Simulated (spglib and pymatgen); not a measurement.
Ho₂Mn₁₂P₇ in P-6

Space group P-6 (No. 174); a = 9.2930 Å, b = 9.2930 Å, c = 3.5910 Å, α = 90.00°, β = 90.00°, γ = 120.00°

```json
[
 {"atom": "Ho", "site": "1e", "symmetry": "-6..", "x": "0.6667", "y": "0.3333", "z": "0.0000"},
 {"atom": "Ho", "site": "1d", "symmetry": "-6..", "x": "0.3333", "y": "0.6667", "z": "0.5000"},
 {"atom": "Mn", "site": "3j", "symmetry": "m..", "x": "0.0500", "y": "0.4263", "z": "0.0000"},
 {"atom": "Mn", "site": "3j", "symmetry": "m..", "x": "0.2769", "y": "0.1555", "z": "0.0000"},
 {"atom": "Mn", "site": "3k", "symmetry": "m..", "x": "0.6115", "y": "0.0464", "z": "0.5000"},
 {"atom": "Mn", "site": "3k", "symmetry": "m..", "x": "0.1028", "y": "0.2253", "z": "0.5000"},
 {"atom": "P", "site": "3j", "symmetry": "m..", "x": "0.2911", "y": "0.4107", "z": "0.0000"},
 {"atom": "P", "site": "3k", "symmetry": "m..", "x": "0.4092", "y": "0.1249", "z": "0.5000"},
 {"atom": "P", "site": "1a", "symmetry": "-6..", "x": "0.0000", "y": "0.0000", "z": "0.0000"}
]
```

Q: Can this crystal be polar, piezoelectric or chiral, and how many independent tensor components has it?

A: 
```
Item                                                                                    Value
------------------------  -------------------------------------------------------------------
Point group                                                                                -6
Centre of inversion                                                                        no
Chiral (Sohncke) group                                                                     no
Spontaneous polarisation                                                            forbidden
Dielectric tensor                                       2 independent; non-zero ε11, ε22, ε33
Piezoelectric tensor                     2 independent; non-zero d11, d12, d16, d21, d22, d26
Elastic tensor            5 independent; non-zero C11, C12, C13, C22, C23, C33, C44, C55, C66
```

(Cartesian frame: a along x, b in the xy plane; Voigt indices.)

Structure: Materials Project mp-1192228, relaxed with DFT. (spglib and pymatgen; tolerance 0.01 Å.)
